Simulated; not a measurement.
# Functionals side by side, with their cost (level): Rb2TlInCl6 (P1, 10 atoms in the cell)

Cell: a = 7.9036 Å, b = 7.9036 Å, c = 7.9036 Å, α = 60.00°, β = 60.00°, γ = 60.00°.

Program: an electronic-structure code, default PAW files made with PBE; each row names its functional.

Base settings: basis.ecutwfc = 420 eV; kpoints.mp_grid.grid = 2 2 2; hamiltonian.xc = hse06; hamiltonian.pseudopotentials = {kind: paw} (the program's default PAW files); scf.occupations.method = fixed.

Differences are taken from HSE06, a reference of convenience: it is no measurement, and no ranking of the functionals follows.

Core times come from one kind of shared machine and are given to one figure; runs under 30 s give none.

The starting cell comes from a database of computed structures (which also holds hypothetical and non-ambient phases and stackings), without a prior relaxation at this level. Its atoms were displaced at random from the sites of space group no. 225. Spin-orbit coupling is off. The program's pressure includes its estimate of the finite-basis (Pulay) stress.

```tsv
level	gap on the mesh less reference (eV)	pressure less reference (GPa)	largest difference in the force on any atom (eV/Å)	core time / reference (rough)
PBEsol	-0.982	-0.69	0.130	–
PBE0	0.694	-0.04	0.014	1.0
HSE06	0.000	0.00	0.000	1
```

PBEsol ran in under 30 s, against roughly 500 s for HSE06.

Keys are those of the program.
